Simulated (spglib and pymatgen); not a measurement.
Simulated powder pattern, Fe Kα, λ = 1.93735 Å (kinematic, ideal powder, no thermal factors, no anomalous dispersion; the 14 strongest lines at most, above 1 %, up to 2θ = 90°):

| 2θ (°) | I/Imax (%) |
|---|---|
| 15.01 | 20 |
| 31.97 | 100 |
| 41.76 | 57 |
| 49.65 | 39 |
| 52.17 | 5.8 |
| 54.88 | 21 |
| 60.28 | 17 |
| 63.02 | 5.8 |
| 66.83 | 15 |
| 77.13 | 8.3 |
| 81.76 | 15 |
| 84.19 | 16 |
| 87.66 | 15 |
| 88.34 | 7.6 |

Problem. Which structure gives this pattern?
(A) Ce2ZnSb4, P-4m2 (No. 115), a = b = 4.4024 Å, c = 10.0517 Å, α = β = γ = 90.00°
(B) Li3CeSb2, P-3m1 (No. 164), a = b = 4.6146 Å, c = 7.4141 Å, α = β = 90.00°, γ = 120.00°
(C) Li3NdSb2, P-3m1 (No. 164), a = b = 4.5932 Å, c = 7.3457 Å, α = β = 90.00°, γ = 120.00°
(D) CeScSb, I4/mmm (No. 139), a = b = 4.4611 Å, c = 16.6397 Å, α = β = γ = 90.00°

Solution. B, Li3CeSb2, P-3m1 (No. 164), a = b = 4.6146 Å, c = 7.4141 Å, α = β = 90.00°, γ = 120.00°

Other candidates: Li3NdSb2, DFT-relaxed, Materials Project mp-1018769; Ce2ZnSb4, DFT-relaxed, Materials Project mp-1226796; CeScSb, DFT-relaxed, Materials Project mp-1077197.

Structure: Materials Project mp-1018761, relaxed with DFT. By spglib and pymatgen, symprec 0.01 Å.
